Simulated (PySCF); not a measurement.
Cartesian coordinates (Å):
```xyz
4

Sc     0.0000     0.0000     0.0000
H      0.0559     1.7769     0.3767
H      1.1911    -0.7188    -1.1690
H     -1.2469    -1.0579     0.7924
```
Charge 0, multiplicity 1.

**Question.** Estimate the total energy, charge on the central atom (meta-Löwdin) and HOMO–LUMO gap that TPSSh-D3(BJ)/def2-TZVP // BP86-D3(BJ)/def2-SVP (PySCF 2.14.0) returns for this input.

**Answer.** 
The total energy is -762.4508 Ha and the charge on the central atom (meta-Löwdin) is 1.12 e. The HOMO–LUMO gap comes out as 4.01 eV.
